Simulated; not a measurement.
What each level gives and costs: K2MgCl4 (P1, 7 atoms in the cell)

Cell: a = 8.5516 Å, b = 8.5516 Å, c = 8.5516 Å, α = 146.51°, β = 146.51°, γ = 48.10°.

Program: an electronic-structure code, default PAW files made with PBE; each row names its functional.

Base settings: basis.ecutwfc = 420 eV; kpoints.mp_grid.grid = 3 3 3; hamiltonian.xc = hse06; hamiltonian.pseudopotentials = {kind: paw} (the program's default PAW files); scf.occupations.method = fixed.

Differences are taken from HSE06, a reference of convenience: it is no measurement, and no ranking of the functionals follows.

Core times come from one kind of shared machine and are given to one figure; runs under 30 s give none.

The starting cell comes from a database of computed structures (which also holds hypothetical and non-ambient phases and stackings), without a prior relaxation at this level. Its atoms were displaced at random from the sites of space group no. 139. The program's pressure includes its estimate of the finite-basis (Pulay) stress. Another mesh or the band path of this cell gives a smaller gap, so this value is not converged in the mesh.

| level | gap on the mesh less reference (eV) | pressure less reference (GPa) | largest difference in the force on any atom (eV/Å) | core time / reference (rough) |
|---|---|---|---|---|
| PBEsol | -1.475 | -0.83 | 0.051 | – |
| PBE0 | 0.741 | -0.03 | 0.003 | 1.0 |
| HSE06 | 0.000 | 0.00 | 0.000 | 1 |

PBEsol ran in under 30 s, against roughly 200 s for HSE06.

Keys are those of the program.
